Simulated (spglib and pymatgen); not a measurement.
# Cu2SnHgS4: one structure

An unreduced description of a crystal follows.

```
Cu2SnHgS4
1.0
   -5.61813     5.61813     0.00000
   -2.80906     2.80906     5.54010
    5.61813     0.00000   -11.08021
Cu Hg S Sn
2 1 4 1
Direct
  0.64958   0.84031   0.12292
  0.14958   0.84031   0.12292
  0.39958   0.34031   0.62292
  0.51749   0.62319   0.62292
  0.99879   0.62319   0.62292
  0.28167   0.09483   0.14162
  0.80037   0.02003   0.10422
  0.89958   0.34031   0.62292
```

Problem. What is the symmetry of this crystal? Give space group, standard cell and sites.

Solution. Tetragonal, point group -42m, Pearson symbol tI16; the primitive cell holds 8 atoms. Sites, in one of the equivalent choices of origin:

Space group I-42m (No. 121); a = 5.618 Å, b = 5.618 Å, c = 11.080 Å, α = 90.00°, β = 90.00°, γ = 90.00°

```
atom  site  symmetry       x       y       z
----  ----  --------  ------  ------  ------
Cu      4d      -4..  0.0000  0.5000  0.2500
Sn      2b      -42m  0.0000  0.0000  0.5000
Hg      2a      -42m  0.0000  0.0000  0.0000
S       8i       ..m  0.2407  0.2407  0.3586
```

The structure is the DFT-relaxed one (GGA, GGA+U or r2SCAN) of Materials Project entry mp-1025467. By spglib and pymatgen, symprec 0.01 Å.
